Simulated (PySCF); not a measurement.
Gas-phase reaction: SnCl4 + 2 ClF → SnF2 + 3 Cl2

Computed with PySCF and rigid-rotor harmonic-oscillator thermochemistry at 1 bar. † marks an energy on the PBE0/def2-TZVP geometry and frequencies; other levels use their own. MP2 and CCSD(T) freeze the core. All species are closed-shell singlets. Sn: scalar-relativistic def2 core potential, no spin-orbit coupling. MP2 isn't extrapolated to the basis-set limit. CCSD(T) isn't extrapolated to the basis-set limit.

| level | ΔH°(298 K), kJ |
|---|---|
| BLYP/def2-TZVP† | 11 |
| CCSD(T)/def2-TZVPP† | ? |
| M06-2X/def2-TZVP† | 100 |
| MP2/def2-TZVPP† | ? |
| PBE/def2-TZVP† | 48 |
| PBE0/def2-QZVP† | 72 |
| PBE0/def2-TZVP | 78 |
| r2SCAN/def2-TZVP† | ? |
| LDA/def2-TZVP† | 78 |
| ωB97M-V/def2-TZVP† | ? |

**Question.** Complete the blanks.

**Answer.** 
- CCSD(T)/def2-TZVPP†, ΔH°(298 K), kJ: 95
- MP2/def2-TZVPP†, ΔH°(298 K), kJ: 97
- r2SCAN/def2-TZVP†, ΔH°(298 K), kJ: 89
- ωB97M-V/def2-TZVP†, ΔH°(298 K), kJ: 87
